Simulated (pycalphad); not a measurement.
Computed with pycalphad from the COST 507 light-alloy database (1999), at 1 atm. No gas phase is included, though pure Mg would boil below 1650 K. These are 1990s assessments: newer ones move some temperatures and phases. The system is extrapolated from its subsystems; higher-order compounds may be missing. Diffusion is slow at the low end, where real alloys seldom reach equilibrium.

# Al-10.6Cr-2.5Mn-1.17Mg (at.%): equilibrium cooling sequence

```csv
T (K),phases above,phases below
1269.6,liquid,AL4CR + liquid
1148.9,AL4CR + liquid,AL11CR2 + AL4CR + liquid
1113.5,AL11CR2 + AL4CR + liquid,AL11CR2 + AL4CR + AL4MN + liquid
1109.6,AL11CR2 + AL4CR + AL4MN + liquid,AL11CR2 + AL4MN + liquid
975.3,AL11CR2 + AL4MN + liquid,AL11CR2 + AL13CR2 + AL4MN + liquid
941.0,AL11CR2 + AL13CR2 + AL4MN + liquid,AL11CR2 + AL13CR2 + AL6MN + liquid
744.7,AL11CR2 + AL13CR2 + AL6MN + liquid,AL11CR2 + AL13CR2 + AL6MN + fcc
683.5,AL11CR2 + AL13CR2 + AL6MN + fcc,AL11CR2 + AL13CR2 + AL6MN + ALMG_BETA
```

Changes were sought between steps of 40 K, so a narrower field can be missed.

Database names, with the compositions (at.%) that they take in these runs: AL4CR: Al 80 Cr 20; AL11CR2: Al 85 Cr 15; AL4MN: Al 80 Mn 20; AL13CR2: Al 87 Cr 13; AL6MN: Al 86 Mn 14; ALMG_BETA: Al 61 Mg 39.
